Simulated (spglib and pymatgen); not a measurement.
A powder of ErCuSn is hexagonal.

Simulated powder pattern, Cu Kα, λ = 1.54184 Å (kinematic, ideal powder, no thermal factors, no anomalous dispersion; the 18 strongest lines at most, above 1 %, up to 2θ = 90°):

```tsv
2θ (°)	I/Imax (%)
22.93	11
26.09	14
33.95	100
40.27	66
44.34	14
50.64	5.4
53.67	27
56.28	6.7
61.43	5.0
66.60	14
69.18	25
69.55	5.1
71.45	3.3
73.21	11
76.05	5.2
84.39	4.3
85.35	4.2
87.03	7.1
```

Q: What lattice and cell parameters give these lines?

A: Centring P, a = b = 4.4787 Å, c = 7.2100 Å, α = β = 90.00°, γ = 120.00°. Lines: 22.93° (1 0 -1 0), 26.09° (1 0 -1 1), 33.95° (1 0 -1 2), 40.27° (1 1 -2 0), 44.34° (1 0 -1 3), 50.64° (0004), 53.67° (2 0 -2 2), 56.28° (1 0 -1 4), 61.43° (2 0 -2 3), 66.60° (1 1 -2 4), 69.18° (2 1 -3 2), 69.55° (1 0 -1 5), 71.45° (2 0 -2 4), 73.21° (3 0 -3 0), 76.05° (2 1 -3 3), 84.39° (1 0 -1 6), 85.35° (2 1 -3 4), 87.03° (2 2 -4 0). The structure behind the pattern has space group P6₃mc (No. 186); the lines alone need not fix it.

Coordinates from mp-1206800 of the Materials Project (computed, not measured). (spglib and pymatgen; tolerance 0.01 Å.)
